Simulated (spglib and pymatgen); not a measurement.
## Pr(BOs)2 in Fddd

Space group Fddd, origin choice 1 (No. 70); a = 6.5976 Å, b = 9.1600 Å, c = 10.0895 Å, α = 90.00°, β = 90.00°, γ = 90.00°

```json
[
 {"atom": "Pr", "site": "8a", "symmetry": "222", "x": "0.0000", "y": "0.0000", "z": "0.0000"},
 {"atom": "B", "site": "16f", "symmetry": ".2.", "x": "0.0000", "y": "0.3163", "z": "0.0000"},
 {"atom": "Os", "site": "16g", "symmetry": "..2", "x": "0.0000", "y": "0.0000", "z": "0.3633"}
]
```

### Question
How many optical modes are there at Γ, of which symmetry, and which show in IR and Raman spectra?

### Answer
Point group mmm, 10 atoms in the primitive cell, 30 modes. Γ = 2Ag + 4B1g + 4B2g + 5B3g + 2Au + 4B1u + 4B2u + 5B3u. Acoustic: B1u + B2u + B3u. IR active: 3B1u + 3B2u + 4B3u. Raman active: 2Ag + 4B1g + 4B2g + 5B3g. Silent: 2Au. (Labels as in phonopy's character tables, standard setting.)

The structure is the DFT-relaxed one (GGA, GGA+U or r2SCAN) of Materials Project entry mp-975738. By spglib and pymatgen, symprec 0.01 Å.
